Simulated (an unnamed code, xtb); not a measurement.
One start, two levels: [Ga(Me)2Cl]+, ligands placed rigidly round Ga1: trigonal planar.

```xyz
10

Ga     0.6178    -0.3804     0.0781
C      0.5100     1.1221    -1.3010
H     -0.5315     1.2772    -1.5962
H      1.0992     0.9082    -2.1939
H      0.8688     2.0537    -0.8549
C     -1.0078    -0.8269     1.2309
H     -1.9027    -0.8716     0.6039
H     -1.1612    -0.0348     1.9688
H     -0.8972    -1.7786     1.7527
Cl     2.4046    -1.4689     0.3114
```
Charge +1, spin multiplicity 2.

With GFN2-xTB in xtb 6.7.1 the first stationary point (minimum) lies 3.60 kcal/mol below the start; the intended bonds are there, in a shape that is planar with angles of 102°, 129° and 129°; point group C2.

### Question
What does PBE0/def2-TZVP, unrestricted as run in the unnamed code give from the same start?

### Answer
The same connectivity: the first stationary point (minimum) lies 8.60 kcal/mol below the start; the intended bonds are there, in a shape that is planar with angles of 105°, 108° and 148°; point group Cs.
Bond lengths (Å): Ga1–C2 2.248, Ga1–C6 1.947, Ga1–Cl10 2.074, C2–H3 1.085, C2–H4 1.089, C2–H5 1.089, C6–H7 1.090, C6–H8 1.090, C6–H9 1.092; angles (°): C2–Ga1–C6 107.5, C2–Ga1–Cl10 104.5, C6–Ga1–Cl10 148.0, Ga1–C2–H3 102.5, Ga1–C2–H4 97.5, Ga1–C2–H5 97.4, H3–C2–H4 117.8, H3–C2–H5 117.8, H4–C2–H5 116.9, Ga1–C6–H7 108.5, Ga1–C6–H8 108.6, Ga1–C6–H9 105.9, H7–C6–H8 110.9, H7–C6–H9 111.4 (the first ones only). GFN2-xTB: This xTB method has no spin polarisation; the multiplicity only sets the occupations.
PBE0: <S²> = 0.76. Bonds are judged by distance (1.2 times the sum of covalent radii, 1.32 for bridging hydrogen, 1.5 where pieces are held stiffly; atoms across a flat four-ring of two O, N, S or halogen bridges, and doubly bridged s-block atoms, are not joined).
